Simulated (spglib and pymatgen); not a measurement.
```cif
data_Pt2Si2Tm
_chemical_formula_sum 'Tm1 Si2 Pt2'
_space_group_name_H-M_alt 'P 1'
_space_group_IT_number 1
_cell_length_a 5.71905
_cell_length_b 5.71905
_cell_length_c 5.71905
_cell_angle_alpha 137.677
_cell_angle_beta 137.677
_cell_angle_gamma 61.398
loop_
_space_group_symop_operation_xyz
  'x, y, z'
loop_
_atom_site_label
_atom_site_type_symbol
_atom_site_fract_x
_atom_site_fract_y
_atom_site_fract_z
_atom_site_occupancy
Tm1 Tm 0.00000 0.00000 0.00000 1
Si1 Si 0.61623 0.61623 0.00000 1
Si2 Si 0.38377 0.38377 0.00000 1
Pt1 Pt 0.75000 0.25000 0.50000 1
Pt2 Pt 0.25000 0.75000 0.50000 1
```

Question: Reduce this cell to its standard setting and name the space group.

Answer: Tetragonal, point group 4/mmm, Pearson symbol tI10; the primitive cell holds 5 atoms. Sites, in one of the equivalent choices of origin:

Space group I4/mmm (No. 139); a = 4.129 Å, b = 4.129 Å, c = 9.835 Å, α = 90.00°, β = 90.00°, γ = 90.00°

```tsv
atom	site	symmetry	x	y	z
Tm	2a	4/mmm	0.0000	0.0000	0.0000
Si	4e	4mm	0.0000	0.0000	0.3838
Pt	4d	-4m2	0.0000	0.5000	0.2500
```

Coordinates from mp-7108 of the Materials Project (computed, not measured). By spglib and pymatgen, symprec 0.01 Å.
